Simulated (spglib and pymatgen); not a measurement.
Film: DyIn5Rh, P4/mmm (No. 123), a = b = 4.6326 Å, c = 7.4251 Å, α = β = γ = 90.00°.

Substrate: Cu, Fm-3m (No. 225), a = b = c = 3.5774 Å, α = β = γ = 90.00°; face (110).

**Question.** How well do low-index faces of DyIn5Rh match Cu (110)? Give a small common cell within about 3 % in length and 1 % in angle.

**Answer.** One answer among several that fit: lattice matching after Zur and McGill, cells up to 250 Å², about 3 % in length and 1 % in angle, strain as put on the film; geometry alone, chemistry at the interface ignored.

```csv
film face,film meshes,substrate meshes,area (Å²),side 1 (Å),side 2 (Å),angle (°),strain 1 (%),strain 2 (%)
(001),8,19,171.9,10.43,16.59,83.6,+0.7,-0.7
(100),3,12,108.6,7.59,14.31,90.0,+2.2,+3.0
(110),5,27,244.3,7.59,32.20,90.0,+2.2,-1.7
(101),4,18,162.9,8.76,18.59,90.0,+0.1,+0.3
```

Cu: Coordinates from mp-30 of the Materials Project (computed, not measured).

Coordinates from mp-20996 of the Materials Project (computed, not measured). (spglib and pymatgen; tolerance 0.01 Å.)
